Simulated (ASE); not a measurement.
Be2C (antifluorite type), cell Be64C32, begun in the crystal structure [in the run: mean temperature 312 K (target 300 K); density 2.43 g/cm³]; MD at a mean temperature of 312 K and a mean pressure of 0.2 GPa, 1.3 ps sampled (in preparation the cell's shape was held).

Nuclei are classical, so zero-point motion is missing.

Problem. Predict the mean vibrational (phonon) frequency; list of vibrational (phonon) peaks (above a quarter of the tallest; of peaks within two resolution widths the taller alone) from the machine-learned potential CHGNet 0.3.0 (ASE).

Solution. 
| Quantity | Value |
|---|---|
| mean vibrational (phonon) frequency | 12.4 THz |
| list of vibrational (phonon) peaks (above a quarter of the tallest; of peaks within two resolution widths the taller alone) | 4.6, 9.2, 14.2 THz (resolution 1.5 THz) |
